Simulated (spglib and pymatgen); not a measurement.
Total pair distribution g(r) of the ideal crystal, all pairs weighted alike, broadened by a Gaussian of σ = 0.08 Å:

```
r (Å) | g(r)
      2.2 |  0.00
      2.3 | # 0.26
      2.4 | ############ 3.03
      2.5 | ############################## 7.90
      2.6 | ################### 4.98
      2.7 | ### 0.87
      2.8 |  0.05
      2.9 |  0.00
      3.0 |  0.00
      3.1 |  0.00
      3.2 |  0.00
      3.3 |  0.02
      3.4 | # 0.38
      3.5 | ###### 1.57
      3.6 | ###### 1.59
      3.7 | ## 0.54
      3.8 | # 0.14
      3.9 |  0.03
      4.0 |  0.00
      4.1 |  0.04
      4.2 | ### 0.81
      4.3 | ############### 3.96
      4.4 | ################## 4.67
      4.5 | ###### 1.59
      4.6 | # 0.27
      4.7 |  0.03
      4.8 |  0.04
      4.9 | ## 0.54
      5.0 | ###### 1.69
      5.1 | ###### 1.45
      5.2 | ## 0.46
      5.3 |  0.07
      5.4 |  0.11
      5.5 | #### 1.13
      5.6 | ########## 2.72
      5.7 | ####### 1.90
      5.8 | ### 0.68
      5.9 | # 0.25
      6.0 | # 0.14
```

Problem. To which candidate does the pair distribution belong?
A. V3Fe, Fm-3m (No. 225), a = b = c = 5.7981 Å, α = β = γ = 90.00°
B. FeNi3, I4/mmm (No. 139), a = b = 3.5340 Å, c = 7.0792 Å, α = β = γ = 90.00°
C. Fe3Ni2, P4/mmm (No. 123), a = b = 2.5018 Å, c = 18.1768 Å, α = β = γ = 90.00°
D. NiIr3, I4/mmm (No. 139), a = b = 3.7619 Å, c = 7.6028 Å, α = β = γ = 90.00°

Solution. C, Fe3Ni2, P4/mmm (No. 123), a = b = 2.5018 Å, c = 18.1768 Å, α = β = γ = 90.00°

Other candidates: V3Fe, DFT-relaxed, Materials Project mp-1187697; FeNi3, DFT-relaxed, Materials Project mp-1007855; NiIr3, DFT-relaxed, Materials Project mp-1186350.

Coordinates from mp-1225009 of the Materials Project (computed, not measured). By spglib and pymatgen, symprec 0.01 Å.
